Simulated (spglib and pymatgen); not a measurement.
**PrMg₃ structure problem**

```yaml
crystal:
  lattice:
    - [0.00000, 3.70762, 3.70762]
    - [3.70762, 0.00000, 3.70762]
    - [3.70762, 3.70762, 0.00000]
  atoms:
    - { symbol: Pr, position: [0.00000, 0.00000, 0.00000] }
    - { symbol: Mg, position: [0.50000, 0.50000, 0.50000] }
    - { symbol: Mg, position: [0.75000, 0.75000, 0.75000] }
    - { symbol: Mg, position: [0.25000, 0.25000, 0.25000] }
```

Problem. Convert this structure to an XYZ file.

Solution. 
```xyz
4
Lattice="0.0000 3.7076 3.7076 3.7076 0.0000 3.7076 3.7076 3.7076 0.0000" Properties=species:S:1:pos:R:3 pbc="T T T"
Pr     0.0000     0.0000     0.0000
Mg     3.7076     3.7076     3.7076
Mg     5.5614     5.5614     5.5614
Mg     1.8538     1.8538     1.8538
```

Structure: Materials Project mp-428, relaxed with DFT. By spglib and pymatgen, symprec 0.01 Å.
